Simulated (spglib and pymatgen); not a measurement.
# Ti3NbAl2: a form to analyse

Ti3NbAl2: trigonal, a = 4.5845 Å, b = 4.5845 Å, c = 5.4676 Å, α = 90.00°, β = 90.00°, γ = 120.00°.

Task: Compute d for (3 3 -1) and (032) and their interplanar angle.

Result: d(3 3 -1) = 0.757 Å, d(032) = 1.191 Å, angle between normals 44.6°; both lie in the zone [3 -2 3].

Task: Give the spacings of the planes (112) and (2 -2 1) and the angle between them.

Result: d(112) = 1.757 Å, d(2 -2 1) = 1.866 Å, angle between normals 77.3°; both lie in the zone [5 3 -4].

Task: Give the spacings of the planes (-1 0 1) and (-1 2 2) and the angle between them.

Result: d(-1 0 1) = 3.213 Å, d(-1 2 2) = 1.757 Å, angle between normals 67.8°; both lie in the zone [-2 1 -2].

Structure: Materials Project mp-1208228, relaxed with DFT. By spglib and pymatgen, symprec 0.01 Å.
